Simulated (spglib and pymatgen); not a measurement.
**Yb$_{2}$CdPd$_{2}$ in P4/mbm**

```cif
data_Cd2Pd4Yb4
_chemical_formula_sum 'Yb4 Cd2 Pd4'
_space_group_name_H-M_alt 'P4/mbm'
_space_group_IT_number 127
_space_group_name_Hall '-P 4 2ab'
_cell_length_a 7.49468
_cell_length_b 7.49468
_cell_length_c 3.94657
_cell_angle_alpha 90.000
_cell_angle_beta 90.000
_cell_angle_gamma 90.000
loop_
_atom_site_label
_atom_site_type_symbol
_atom_site_symmetry_multiplicity
_atom_site_Wyckoff_symbol
_atom_site_fract_x
_atom_site_fract_y
_atom_site_fract_z
_atom_site_occupancy
Yb1 Yb 4 h 0.16618 0.33382 0.50000 1
Cd1 Cd 2 a 0.00000 0.00000 0.00000 1
Pd1 Pd 4 g 0.36607 0.13393 0.00000 1
```

**Question.** Decompose the zone-centre vibrations into irreducible representations and say which are IR or Raman active.

**Answer.** Point group 4/mmm, 10 atoms in the primitive cell, 30 modes. Γ = 2A1g + 2A2g + 2B1g + 2B2g + 2Eg + A1u + 3A2u + 2B1u + 6Eu. Acoustic: A2u + Eu. IR active: 2A2u + 5Eu. Raman active: 2A1g + 2B1g + 2B2g + 2Eg. Silent: 2A2g + A1u + 2B1u. (Labels as in phonopy's character tables, standard setting.)

The structure is the DFT-relaxed one (GGA, GGA+U or r2SCAN) of Materials Project entry mp-4663. Worked out with spglib and pymatgen to 0.01 Å.
